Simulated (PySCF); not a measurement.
Gas-phase reaction: Si(NH2)4 = SiH2(NH2)2 + H2 + 2 N

Energies from PySCF, thermal terms from the rigid-rotor harmonic-oscillator model, ideal gas at 1 bar. † marks an energy on the PBE0/def2-TZVP geometry and frequencies. MP2 freezes the core. Open shells (unrestricted): N (multiplicity 4); the rest are closed-shell singlets. No R ln 2 is added for the mirror-image form of SiH2(NH2)2. Si(NH2)4, SiH2(NH2)2: computed as isolated molecules; such fragments, hydroxides, amides, oligomers or adducts are transient or little studied in the gas. MP2 isn't extrapolated to the basis-set limit; its ΔH°(298 K) is 1058.5 kJ in def2-SVP and 1163.5 kJ in def2-TZVPP. The harmonic model lacks anharmonicity and excited electronic states, which grow with temperature; levels with a mode under 35 cm⁻¹ are left out. Internal rotation in Si(NH2)4, SiH2(NH2)2 is treated as a harmonic vibration of one conformer, which makes the entropy rough.

```csv
level,"ΔE electronic, kJ","ΔH°(298 K), kJ","ΔS°(298 K), J/K","ΔG°(800 K), kJ"
M06-2X/def2-TZVP†,1230,1171,391,855
MP2/def2-TZVPP†,1222,1164,391,847
PBE/def2-TZVP†,1279,1221,391,905
LDA/def2-TZVP†,1491,1433,391,1117
ωB97X-V/def2-TZVP†,1232,1173,391,857
```
ΔH° is lowest at MP2/def2-TZVPP† and highest at LDA/def2-TZVP†. No reference value is set beside these.
